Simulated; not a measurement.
## How many bands does the GW gap of P (layered bulk) (P6_3/mmc) need?

Aim: see how the G0W0 gap of P (layered bulk) (P6_3/mmc) on PBE moves with empty bands and screening cutoff, and what each rung costs.

Calculated with an electronic-structure code; G0W0 on PBE, plane waves, PAW; PAW set soft_1.

### 1. The starting structure

It takes space group P6_3/mmc (No. 194, hexagonal). Conventional cell: a = 3.247 Å, b = 3.247 Å, c = 10.292 Å, α = 90.00°, β = 90.00°, γ = 120.00°. Nearest to P lie 3 P at 2.25 Å.

The structure was relaxed with PBE-D3(BJ). The runs that relaxed it are not among those shown.

### 2. 99 empty bands, screening to 60 eV

G0W0 replaces the xc potential by the self-energy, built once from these orbitals. Only a window of levels is corrected, while the sums run over the empty bands that the input names. This step takes PAW set soft_1 files.

The input, input.yaml:

```yaml
crystal:
  lattice:
    - [3.2473361746, 0.0, 0.0]
    - [-1.6236680873, 2.8122756218, 0.0]
    - [0.0, 0.0, 10.2922273314]
  atoms:
    - { symbol: P, position: [0.3333333333, 0.6666666667, 0.3105613496] }
    - { symbol: P, position: [0.6666666667, 0.3333333333, 0.1894386504] }
    - { symbol: P, position: [0.6666666667, 0.3333333333, 0.8105613496] }
    - { symbol: P, position: [0.3333333333, 0.6666666667, 0.6894386504] }
kpoints:
  mp_grid: { grid: [9, 9, 2] }
hamiltonian:
  xc: pbe
  pseudopotentials: { kind: paw, paw: { folder: soft_1 } }
scf:
  occupations: { method: fixed }
gw:
  n_empty_bands: 99
  ecut_chi: 60
  qp_bands: [v2, c2]
  qp_kpoints: band_edges
  screening: { model: contour_deformation }
```

Command:

```
dft run input.yaml --threads 3 --pin off --max-ram 92160MiB --backend cuda --events-out ev --progress --plain --runs-dir out --devices 1 --max-vram 13GiB
```

Numbers of over 12 decimals in the logs are rounded to 6 here.

What it wrote:

```text
GPUs: using 1 of 1 available (devices: 1).
Engine: dft, x86_64-unknown-linux-gnu
Pseudopotentials: kind: paw
Pseudopotential: P, paw, valence charge 5, recommended cutoff 420 eV (normal), soft_1/P.paw
Functional definition: PBE
  parameter kappa = 0.804
  parameter beta = 0.066725
  exchange = pbe_x(kappa = kappa, mu = beta*pi^2/3)
  correlation = pbe_c(beta = beta)
device memory: the entry about to start is reckoned to put 0.7 GiB on a device that reports 19.7 GiB free (of which the cap on the GPU budget leaves the run 13.0 GiB)
GPU FFT provider: cuFFT
GPU libraries: cuBLAS 13.8.2, cuFFT 12.4.0, cuSOLVER 12.3.4
Crystal: 4 atoms, lattice volume = 93.993 Å³
Basis set: ecut = 420 eV, 1883 PW (Γ)
Bands: 14, of which v1, the nominal top of the filled ones, is band 10 counted from 1 (9 counted from 0)
Symmetry: 24 space group operations
Space group: P63/mmc (ITA 194), of the structure as read, at distance tolerance 4.5e-5 Å
k-points: 24 of 162
Non-local potential: P, projectors of the file, l = 0: 2, l = 1: 2, l = 2: 1
PAW form: soft (Blöchl's): semilocal exchange-correlation on the pseudo side does not see the compensation charge
PAW one-centre angular grid: P, 110 points (default); XC on 64 Gauss nodes
Initial density: superposition of atomic densities (chi_scale 0.1, normalization cell)
Initial wavefunctions: pseudopotential atomic-orbital guess
GPU buffer pool allocated for 41472 grid points (all kernels)
GPU transforms: local potential and band sums: pruned to the plane-wave sphere, on 24×24×72
Functional: x = pbe(κ = 0.804, μ = 0.219515), c = pbe(β = 0.066725)
SCF iter   1: F=—  HF=-3022.779231 eV  |F-HF|=—  |Δ(HF+E_count)|=         —  Δρ=3.50e-2  dr2=8.82e-1  ethr=3.10e-3  ⟨swp⟩=5.2  Hψ=2069  notcnv=0  defer=30
preconditioner: auto → none  [insulator: Δε(μ)=1.006 eV  Ē_g=8.928 eV  n_scr=6 (ndim 8)  ℏωp=17.1 eV  f_vac=0.000  ε∞_Penn≈4.7]
SCF iter   2: F=—  HF=-3022.591304 eV  |F-HF|=—  |Δ(HF+E_count)|=   1.88e-1  Δρ=1.60e-2  dr2=1.52e-1  ethr=3.10e-3  ⟨swp⟩=2.0  Hψ=579  notcnv=0  defer=43
SCF iter   3: F=—  HF=-3022.564718 eV  |F-HF|=—  |Δ(HF+E_count)|=   2.66e-2  Δρ=1.49e-3  dr2=1.55e-3  ethr=7.60e-4  ⟨swp⟩=2.2  Hψ=532  notcnv=0  defer=46
SCF iter   4: F=—  HF=-3022.564595 eV  |F-HF|=—  |Δ(HF+E_count)|=   1.23e-4  Δρ=3.56e-4  dr2=8.16e-5  ethr=7.77e-6  ⟨swp⟩=3.4  Hψ=668  notcnv=0  defer=48
SCF iter   5: F=—  HF=-3022.564600 eV  |F-HF|=—  |Δ(HF+E_count)|=   4.45e-6  Δρ=3.27e-5  dr2=1.12e-6  ethr=4.08e-7  ⟨swp⟩=2.2  Hψ=573  notcnv=0  defer=48
SCF iter   6: F=-3022.564600 eV  HF=-3022.564600 eV  |F-HF|=9.05e-8  |Δ(HF+E_count)|=   7.02e-7  Δρ=9.32e-6  dr2=4.92e-8  ethr=5.00e-10  ⟨swp⟩=9.9  Hψ=2177  notcnv=0
SCF 1 converged in 6 iterations: F = -3022.564600 eV  dr2 = 4.92e-8
  greatest PAW one-centre occupation: 0.816 electrons in one spin orbital (limit 2), on the P atom at site 0 (counted from 0), in its partial waves of l = 0
device memory: the entry about to start is reckoned to put 0.7 GiB on a device that reports 19.7 GiB free (of which the cap on the GPU budget leaves the run 13.0 GiB)
NSCF: frozen V_eff on 24 k-points, pencils in batches of 32, up to order 56
the band table was solved once the SCF had ended and its energy, with any forces and stress, was formed, with the checks that follow a solve (2389 applications of the Hamiltonian). They found nothing against the state; the energy, forces and stress were not computed again (output.eigenvalues in the input reference)
device memory: the entry about to start is reckoned to put 3.3 GiB on a device that reports 19.7 GiB free (of which the cap on the GPU budget leaves the run 13.0 GiB)
NSCF: frozen V_eff on 24 k-points
G₀W₀ screening: q 1/24
[... further progress lines ...]
device memory: the entry about to start is reckoned to put 0.3 GiB on a device that reports 19.0 GiB free (of which the cap on the GPU budget leaves the run 13.0 GiB)
NSCF: frozen V_eff on 1 k-points
device memory: the entry about to start is reckoned to put 0.3 GiB on a device that reports 19.0 GiB free (of which the cap on the GPU budget leaves the run 13.0 GiB)
NSCF: frozen V_eff on 1 k-points
SCF converged after 6 iterations
Free energy (F): -3022.564600 eV
Harris-Foulkes:  -3022.564600 eV  (|F-HF|=9.05e-8)
Internal energy: -3022.564600 eV  (E = F + TS)
E sigma→0 (E₀):  -3022.564600 eV
Fermi energy:    4.631480 eV
--- Per-component energies (eV) ---
  E_band       = -26.762872
  E_kinetic    = 272.300653
  E_local      = -471.906720  (includes V_loc(G=0)·N_el)
  E_nonlocal   = 130.882069
  E_hartree    = 157.276050
  E_xc         = -289.873939
  E_vxc        = -241.705859  (∫ρ·V_xc dr)
  E_paw        = -2232.706412  (= ΣΔE_a)
  E_vpaw       = -30.884228  (= ΣTr[D̂ρ^β])
  E_aug_tail   = -0.000001  (compensation charges beyond the density's cutoff)
  E_ewald      = -588.536301
  E_smearing   = -0.000000  (= −TS)
  E_closure    = -0.000000  (closes the sum)
  Σ components = -3022.564600   (vs F -3022.564600, Δ=0.00e0)
--- Band table (eV; the first three rows and the last of 24) ---
  k-point 0: bands = [... 6 lower, 3.8756, 3.8969, 3.8969, 4.4815, 7.8825, 7.8825, 7.8954, 7.9440]
  k-point 1: bands = [... 6 lower, 3.8862, 3.8862, 3.8862, 3.8862, 7.9131, 7.9131, 7.9131, 7.9131]
  k-point 2: bands = [... 6 lower, 2.6659, 3.4459, 3.4687, 4.5533, 7.3435, 7.4607, 8.4113, 8.4908]
  k-point 23: bands = [... 6 lower, 1.9158, 1.9158, 2.3381, 2.3381, 5.9641, 5.9641, 9.3714, 9.3714]
--- G₀W₀: contour deformation, 6 samples at zero and on the imaginary axis and 1 off it, 162 q-points, 99 empty bands' worth ---
  eigenvalues of the whole cell's RPA ε∞ on this k-mesh (on a slab, of 1 + 4πα/V) = 3.6024, 10.6455, 10.6455; static W/v taken at q = 0 is 0.134951
  bands read: the sum over 109 bands ends inside a degenerate multiplet in 12 slots, whose members it reads at an even weight; the widest, k=1: bands 109 to 112 (counted from 1) at 1/4 each
  gw.qp_kpoints: band_edges: 17 of 24 stored k-points solved, in 1 pass; an edge of the gap read off the rows below is read off those points alone
    valence top: of the k-points left out ik 18 came nearest to being solved in a further pass, in band 10 (counted from 1, as in the quasiparticle table): it holds the edge there only if its correction is more favourable than any solved in that band by at least 0.419 eV; those differ by 0.376 eV
    conduction bottom: of the k-points left out ik 14 came nearest to being solved in a further pass, in band 11 (counted from 1, as in the quasiparticle table): it holds the edge there only if its correction is more favourable than any solved in that band by at least 0.643 eV; those differ by 0.344 eV
    ik  band        ε_KS         Σx   Σc(E_QP)       V_xc       Z   E_QP_lin       E_QP  E_QP is
     0     9      3.8969   -16.6450     1.4334   -15.1726  0.7633     3.8579     3.8579  root
     0    10      4.4815   -15.2545     1.7001   -13.2481  0.7450     4.1738     4.1752  root
     0    11      7.8825    -8.8308    -4.2912   -13.8730  0.7398     8.6450     8.6335  root
     0    12      7.8825    -8.8308    -4.2912   -13.8730  0.7398     8.6450     8.6335  root
     1     9      3.8862   -16.6337     1.4347   -15.1584  0.7632     3.8457     3.8457  root
     1    10      3.8862   -16.6337     1.4347   -15.1584  0.7632     3.8457     3.8457  root
     1    11      7.9131    -8.8496    -4.2993   -13.9031  0.7399     8.6793     8.6673  root
     1    12      7.9131    -8.8496    -4.2993   -13.9031  0.7399     8.6793     8.6673  root
     2     9      3.4687   -16.5470     1.5455   -14.9353  0.7596     3.4024     3.4025  root
     2    10      4.5533   -15.3307     1.6493   -13.3917  0.7460     4.2623     4.2636  root
     2    11      7.3435    -8.9064    -4.0615   -13.6743  0.7518     8.0598     8.0498  root
     2    12      7.4607    -8.8829    -4.1242   -13.7319  0.7502     8.1962     8.1855  root
     3     9      3.5393   -14.4056     1.9928   -11.9967  0.7367     3.1182     3.1231  root
     3    10      3.5393   -14.4056     1.9928   -11.9967  0.7367     3.1182     3.1231  root
     3    11      7.4003    -8.9013    -4.0863   -13.7026  0.7510     8.1255     8.1152  root
     3    12      7.4003    -8.9013    -4.0863   -13.7026  0.7510     8.1255     8.1152  root
     4     9      3.0149   -14.1753     2.1789   -11.5423  0.7234     2.5572     2.5609  root
     4    10      4.6087   -15.6929     1.5807   -13.8699  0.7470     4.3656     4.3664  root
     4    11      6.2977    -8.7624    -3.6462   -13.0107  0.7652     6.9053     6.8999  root
     4    12      6.5840    -8.6538    -3.8160   -13.1167  0.7621     7.2381     7.2309  root
     5     9      3.7862   -14.8058     1.8612   -12.5798  0.7385     3.4195     3.4214  root
     5    10      3.7862   -14.8058     1.8612   -12.5798  0.7385     3.4195     3.4214  root
     5    11      6.4240    -8.7085    -3.7215   -13.0532  0.7640     7.0533     7.0472  root
     5    12      6.4240    -8.7085    -3.7215   -13.0532  0.7640     7.0533     7.0472  root
[...]
22     9      2.4201   -16.3957     2.3580   -13.7816  0.7174     2.1625     2.1640  root
    22    10      2.4201   -16.3957     2.3580   -13.7816  0.7174     2.1625     2.1640  root
    22    11      5.6819    -7.0120    -3.3747   -10.7973  0.7696     6.0947     6.0926  root
    22    12      6.2990    -7.5454    -3.6224   -11.6900  0.7598     6.8258     6.8213  root
    23     9      2.3381   -16.2268     2.3469   -13.6136  0.7188     2.0705     2.0718  root
    23    10      2.3381   -16.2268     2.3469   -13.6136  0.7188     2.0705     2.0718  root
    23    11      5.9641    -7.2240    -3.4809   -11.1623  0.7658     6.4245     6.4215  root
    23    12      5.9641    -7.2240    -3.4809   -11.1623  0.7658     6.4245     6.4215  root
```

Elapsed: 35 s, on 1 × NVIDIA H100 80GB HBM3 (shared by 6 runs) with 3 threads of AMD EPYC 7R13 (Zen 3), shared host; peak memory 1.1 GiB; 55 s of CPU time.

Reading the cycles: dr2 is the Hartree energy of the density residual (eV), the measure of convergence; HF is the Harris–Foulkes estimate of the energy, which meets the free energy F at convergence.

Numbers from this step:

* bands summed: 109
* RPA ε∞ on this mesh (eigenvalues): 3.602, 10.65, 10.65
* plane waves in the screening matrix: 97
* q-points in the mesh: 162
* G0W0 gap on the mesh: 1.667 eV
* k of the valence top: 0.1111, 0.1111, 0
* k of the conduction bottom: 0, 0.3333, 0
* starting gap on the mesh: 0.9330 eV
* Z at the valence top: 0.7471
* Z at the conduction bottom: 0.7743
* least direct G0W0 gap on the computed points: 2.163 eV

The gap on the mesh goes from 0.93 eV to 1.67 eV, a correction of +0.73 eV. Between the two edge states, bare exchange in place of the xc potential would open the gap by 5.72 eV, and correlation takes back 4.99 eV.

### 3. 392 empty bands, screening to 150 eV

Bands and screening cutoff are moved together, since each hides the error of the other.

input.yaml, as its differences from that of step 2:

```diff
@@ -18,4 +18,4 @@
 gw:
-  n_empty_bands: 99
-  ecut_chi: 60
+  n_empty_bands: 392
+  ecut_chi: 150.0
   qp_bands: [v2, c2]
```

What it wrote:

```text
GPUs: using 1 of 1 available (devices: 1).
[...]
GPU FFT provider: cuFFT
GPU libraries: cuBLAS 13.8.2, cuFFT 12.4.0, cuSOLVER 12.3.4
Crystal: 4 atoms, lattice volume = 93.993 Å³
Basis set: ecut = 420 eV, 1883 PW (Γ)
Bands: 14, of which v1, the nominal top of the filled ones, is band 10 counted from 1 (9 counted from 0)
[... 1 set-up line left out ...]
[...]
k-points: 24 of 162
[...]
GPU buffer pool allocated for 41472 grid points (all kernels)
[...]
SCF iter   1: F=—  HF=-3022.779231 eV  |F-HF|=—  |Δ(HF+E_count)|=         —  Δρ=3.50e-2  dr2=8.82e-1  ethr=3.10e-3  ⟨swp⟩=5.2  Hψ=2069  notcnv=0  defer=30
[...]
SCF iter   6: F=-3022.564600 eV  HF=-3022.564600 eV  |F-HF|=9.05e-8  |Δ(HF+E_count)|=   7.02e-7  Δρ=9.32e-6  dr2=4.92e-8  ethr=5.00e-10  ⟨swp⟩=9.9  Hψ=2177  notcnv=0
SCF 1 converged in 6 iterations: F = -3022.564600 eV  dr2 = 4.92e-8
[...]
NSCF: frozen V_eff on 24 k-points, pencils in batches of 32, up to order 56
[...]
NSCF: frozen V_eff on 24 k-points
G₀W₀ screening: q 1/24
[... further progress lines ...]
[...]
SCF converged after 6 iterations
Free energy (F): -3022.564600 eV
[...]
Internal energy: -3022.564600 eV  (E = F + TS)
E sigma→0 (E₀):  -3022.564600 eV
Fermi energy:    4.631480 eV
[...]
--- Band table (eV; the first three rows and the last of 24) ---
  k-point 0: bands = [... 6 lower, 3.8756, 3.8969, 3.8969, 4.4815, 7.8825, 7.8825, 7.8954, 7.9440]
  k-point 1: bands = [... 6 lower, 3.8862, 3.8862, 3.8862, 3.8862, 7.9131, 7.9131, 7.9131, 7.9131]
  k-point 2: bands = [... 6 lower, 2.6659, 3.4459, 3.4687, 4.5533, 7.3435, 7.4607, 8.4113, 8.4908]
  k-point 23: bands = [... 6 lower, 1.9158, 1.9158, 2.3381, 2.3381, 5.9641, 5.9641, 9.3714, 9.3714]
[...]
0     9      3.8969   -16.6450     0.9100   -15.1726  0.7578     3.3304     3.3344  root
     0    10      4.4815   -15.2545     1.3052   -13.2481  0.7400     3.7718     3.7803  root
     0    11      7.8825    -8.8308    -4.6803   -13.8730  0.7358     8.2470     8.2444  root
     0    12      7.8825    -8.8308    -4.6803   -13.8730  0.7358     8.2470     8.2444  root
     1     9      3.8862   -16.6337     0.9122   -15.1584  0.7577     3.3191     3.3232  root
     1    10      3.8862   -16.6337     0.9122   -15.1584  0.7577     3.3191     3.3232  root
     1    11      7.9131    -8.8496    -4.6898   -13.9031  0.7360     8.2796     8.2769  root
     1    12      7.9131    -8.8496    -4.6898   -13.9031  0.7360     8.2796     8.2769  root
[...]
23     9      2.3381   -16.2268     1.9672   -13.6136  0.7151     1.6839     1.6922  root
    23    10      2.3381   -16.2268     1.9672   -13.6136  0.7151     1.6839     1.6922  root
    23    11      5.9641    -7.2240    -3.7485   -11.1623  0.7628     6.1544     6.1539  root
    23    12      5.9641    -7.2240    -3.7485   -11.1623  0.7628     6.1544     6.1539  root
```

Elapsed: 1.8 min, on 1 × NVIDIA H100 80GB HBM3 (shared by 6 runs) with 3 threads; peak memory 1.9 GiB; 2.9 min of CPU time.

Numbers from this step:

* bands summed: 402
* RPA ε∞ on this mesh (eigenvalues): 3.599, 10.35, 10.35
* plane waves in the screening matrix: 411
* q-points in the mesh: 162
* G0W0 gap on the mesh: 1.780 eV
* k of the valence top: 0.1111, 0.1111, 0
* k of the conduction bottom: 0, 0.3333, 0
* starting gap on the mesh: 0.9330 eV
* Z at the valence top: 0.7418
* Z at the conduction bottom: 0.7709
* least direct G0W0 gap on the computed points: 2.281 eV

Against the run with 9×9×2 mesh, 99 empty bands, screening to 60 eV, PAW set soft_1 files, the gap moves by +0.11 eV.

### 4. The runs together

Times are wall times on 1 × NVIDIA H100 80GB HBM3 (shared by 6 runs) with 3 threads of AMD EPYC 7R13 (Zen 3), shared host, good to a factor of about two.

```tsv
mesh	files	frequency	bands summed	cutoff (eV)	start (eV)	G0W0 (eV)	time	host memory (GiB)
9×9×2	PAW set soft_1	contour deformation	109	60	0.933	1.667	35 s	1.1
9×9×2	PAW set soft_1	contour deformation	402	150	0.933	1.780	1.8 min	1.9
```

The parts of the quasiparticle energy at the two band edges (eV; QP = start + Σx + Σc − Vxc):

```tsv
run	edge	start	Σx	Σc	Vxc	Z	QP
109 bands	valence top	4.63	-15.54	1.59	-13.69	0.75	4.37
109 bands	conduction bottom	5.56	-8.02	-3.40	-11.90	0.77	6.04
402 bands	valence top	4.63	-15.54	1.17	-13.69	0.74	3.95
402 bands	conduction bottom	5.56	-8.02	-3.71	-11.90	0.77	5.73
```

### 5. What came out

| Quantity | Value |
| --- | --- |
| 109 bands, 60 eV | 1.667 eV |
| 402 bands, 150 eV | 1.780 eV |
| estimated limit in bands and cutoff | 1.82 eV |
| mesh and start | 9×9×2, PBE |

A line in one over the bands through the two rungs gives 1.82 eV, +0.04 eV from the top rung; with two points alone it is an unchecked estimate. The rungs stand 0.15 eV (109 bands) and 0.04 eV (402 bands) from it. From 109 to 402 bands the gap moves by +0.11 eV while the time grows 3.0-fold. Σc changes by −0.42 eV at the valence top and −0.31 eV at the conduction bottom, so the levels themselves move more than the gap between them. The 9×9×2 mesh is coarse for this cell (its supercell is 21 Å along the shortest edge). The RPA ε∞ on it, from the PBE start, is 3.60 and 10.35; such meshes misread the long-range screening, most where the gap is narrow.

[Paths, hosts, dates, memory and timing lines, banners, echoed tables and standing remarks are left out of the program output.]

[Logs are printed without paths, hosts, clocks, repeated set-up lines and the standing remarks that a program may print on its own settings, such as how far it seeks lower states.]

[Runs of the session that timed out or met a known fault of the program may be left out.]

[Cells called generated may have been cut or substituted from an entry of the Crystallography Open Database or the Materials Project.]

[Hosts, paths, dates, database ids (printed as entryN), source tags and the programs' standing remarks are cut or masked in the printed files.]
